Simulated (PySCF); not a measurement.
Al(AsH2)(H)(OMe) (CH₆AlAsO), SMILES C[O][AlH][AsH2]. Geometry optimised at PBE-D3(BJ)/def2-SVP. The structure was generated by enumeration; whether it is a known compound was not checked. One conformer was computed; it need not be the lowest.

Computed equilibrium geometry at PBE-D3(BJ)/def2-SVP (PySCF confirms it by a frequency run) as bond lengths and angles (one conformer of several):
Atoms: Al1 As2 H3 H4 H5 O6 C7 H8 H9 H10. Bonds (Å): Al1–As2 2.440, Al1–H5 1.603, Al1–O6 1.718, As2–H3 1.541, As2–H4 1.543, O6–C7 1.403, C7–H8 1.113, C7–H9 1.114, C7–H10 1.116. Angles (°): As2–Al1–H5 125.5, As2–Al1–O6 115.6, H5–Al1–O6 118.8, Al1–As2–H3 89.3, Al1–As2–H4 89.3, H3–As2–H4 92.0, Al1–O6–C7 136.5, O6–C7–H8 110.5, O6–C7–H9 110.6, O6–C7–H10 113.3, H8–C7–H9 107.1, H8–C7–H10 107.6, H9–C7–H10 107.6.
